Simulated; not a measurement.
DFT, PBE, plane waves, the program's default PAW files: Rb3YF6, atoms displaced (from the phase in space group 139, mp-7617) (F6Rb3Y), 10 atoms. Basis and mesh were picked for this test and aren't claimed converged.

| Item | Result |
|---|---|
| cell | 7.00, 7.00, 7.00 Å; 118.3, 118.3, 92.9° |
| distance to the nearest atom | 2.13 to 2.78 Å |
| task | single point |
| k mesh | 4×4×6 |
| hamiltonian.xc | pbe |
| kind of files | paw |
| scf.occupations.method | fermi_dirac |
| scf.occupations.width | 0.05 eV |
| output.forces | true |
| binding of workers (--pin) | off |
| k-point pools (--kpoint-pools) | 1 |
| memory maximum (--max-ram) | 8GiB |
| accuracy | medium (default) |
| basis.precision | auto (default) |
| basis.xc_grid | 2 (default) |
| scf.mixing.algorithm | auto (default) |
| scf.mixing.preconditioner | auto (default) |
| scf.convergence.dr2_threshold | 2.48244e-07 (default) |
| scf.lower_state_search | light (default) |
| k-points after symmetry | 52 |
| bands at the start | 50 |
| electrons | 80 |
| plane waves at Γ | 4845 |
| cutoff (eV) | 420 |
| FFT grid | 48×48×48 |
| symmetry operations | 1 |

One run each.

All on 4 threads. Base settings, kept where nothing else is said: scf.eigensolver.kind = auto (default), scf.eigensolver.mixed_precision = false (default), scf.eigensolver.cushion = auto (default), scf.eigensolver.full_accuracy = false (default), scf.algorithm = auto (default) (scf.eigensolver.max_subspace_factor, scf.eigensolver.real_solve not set). The settings tried:
- scf.eigensolver.real_solve = false
- scf.eigensolver.kind = davidson, scf.eigensolver.max_subspace_factor = 2
- the base settings
- scf.eigensolver.kind = davidson, scf.eigensolver.max_subspace_factor = 6
- scf.eigensolver.kind = davidson
- scf.eigensolver.full_accuracy = true
- scf.eigensolver.kind = davidson, scf.eigensolver.mixed_precision = true
- scf.algorithm = density_mixing
- scf.eigensolver.mixed_precision = true
- scf.algorithm = direct_min
- scf.eigensolver.kind = davidson, scf.eigensolver.cushion = true

Task: Which settings need the fewest applications of H to a band, which the most, and do any fail to converge?

Result: Fewest applications of H to a band, with those close behind: scf.eigensolver.real_solve = false (38060); the base settings (38105); scf.algorithm = density_mixing (38105). Most among those that reach the base run's result: scf.algorithm = direct_min (118943). All converged.

```tsv
setting	applications of H to a band	SCF iterations (all cycles of the run, searches included)	end
scf.eigensolver.real_solve = false	38060	6	converged
the base settings	38105	6	converged
scf.algorithm = density_mixing	38105	6	converged
scf.eigensolver.kind = davidson, scf.eigensolver.max_subspace_factor = 6	55248	6	converged
scf.eigensolver.kind = davidson	57739	6	converged
scf.eigensolver.kind = davidson, scf.eigensolver.mixed_precision = true	57820	6	converged
scf.eigensolver.mixed_precision = true	57820	6	converged
scf.eigensolver.kind = davidson, scf.eigensolver.cushion = true	60441	6	converged
scf.eigensolver.kind = davidson, scf.eigensolver.max_subspace_factor = 2	67932	7	converged
scf.eigensolver.full_accuracy = true	79075	6	converged
scf.algorithm = direct_min	118943	6	converged
```

An iteration's cost differs between solvers, so these counts don't give the time.

Keys are those of the program.
